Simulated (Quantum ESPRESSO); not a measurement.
**Rb(BH)$_{6}$: field gradients at the nuclei**

```
RbB6H6
1.0
    0.00000     5.43985     5.43985
    5.43985     0.00000     5.43985
    5.43985     5.43985     0.00000
Rb B H
2 12 12
Direct
  0.75000   0.75000   0.75000
  0.25000   0.25000   0.25000
  0.21354   0.05076   0.78646
  0.78646   0.94924   0.21354
  0.05076   0.21354   0.94924
  0.94924   0.78646   0.05076
  0.78646   0.21354   0.05076
  0.21354   0.78646   0.94924
  0.94924   0.05076   0.21354
  0.05076   0.94924   0.78646
  0.05076   0.78646   0.21354
  0.94924   0.21354   0.78646
  0.21354   0.94924   0.05076
  0.78646   0.05076   0.94924
  0.08815   0.36469   0.91185
  0.91185   0.63531   0.08815
  0.36469   0.08815   0.63531
  0.63531   0.91185   0.36469
  0.91185   0.08815   0.36469
  0.08815   0.91185   0.63531
  0.63531   0.36469   0.08815
  0.36469   0.63531   0.91185
  0.36469   0.91185   0.08815
  0.63531   0.08815   0.91185
  0.08815   0.63531   0.36469
  0.91185   0.36469   0.63531
```
Geometry: a computed entry of the Materials Project; it was not checked against measured cells. It is Rb(BH)6 in Fm-3; whether this form has been observed was not checked. Stability against distortions was not tested. Forces on the atoms reach 0.10 eV/Å at this level.

Computed: field gradients by PBE PAW (JTH datasets; density from pw.x of a modified build of Quantum ESPRESSO, gradients reconstructed from it by a script), 30 Ha, k-mesh 4×4×4 through Γ.

```csv
site,site symmetry,Vzz (10²¹ V/m²),η_Q,∣C_Q∣ (MHz)
"Rb (atoms 1, 2)",23,0,–,0 (⁸⁵Rb)
"B (atoms 3, 4, 5, 6, 7, 8, …)",m,-0.93,0.05,0.91 (¹¹B)
"H (atoms 15, 16, 17, 18, 19, 20, …)",m,1.94,0.05,0.13 (²H)
```

Quadrupole moments taken as inputs (sizes, barn, from the tables of PySCF and pymatgen): ⁸⁵Rb 0.276, ¹¹B 0.0406, ²H 0.00286.

Convention: |Vzz| is the largest principal value, η_Q = (Vxx − Vyy)/Vzz, |C_Q| = |eQVzz/h|. Cores are frozen. Against all-electron runs on small test molecules, this scheme's |Vzz| missed by +19 % on B, −3 to +1 % on H. The structure is static (0 K, no zero-point motion).
